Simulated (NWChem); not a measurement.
CH3ClSZn; SMILES C[S][Zn][Cl]

```xyz
7

Zn     0.1773    -0.3403     0.0000
Cl    -0.1850    -2.4187     0.0000
S      0.5674     1.7919     0.0000
C     -1.1364     2.4602     0.0000
H     -1.6984     2.1710    -0.8987
H     -1.0345     3.5545     0.0000
H     -1.6984     2.1710     0.8987
```
Atoms are numbered in this order, from 1.

Program: NWChem. Geometry: optimised at PBE0/def2-SVP. Level r2SCAN/def2-SVP: energy and gradient on several grids; changes count from the extra-fine grid, which is no exact limit either.

```json
[
 {"grid": "xcoarse", "size of the energy change (μHa)": "100", "largest change of a gradient component (μHa/bohr)": "1000"},
 {"grid": "coarse", "size of the energy change (μHa)": "100", "largest change of a gradient component (μHa/bohr)": "200"},
 {"grid": "medium", "size of the energy change (μHa)": "60", "largest change of a gradient component (μHa/bohr)": "< 30"},
 {"grid": "fine", "size of the energy change (μHa)": "10", "largest change of a gradient component (μHa/bohr)": "< 30"},
 {"grid": "xfine", "size of the energy change (μHa)": "< 10", "largest change of a gradient component (μHa/bohr)": "< 30"}
]
```
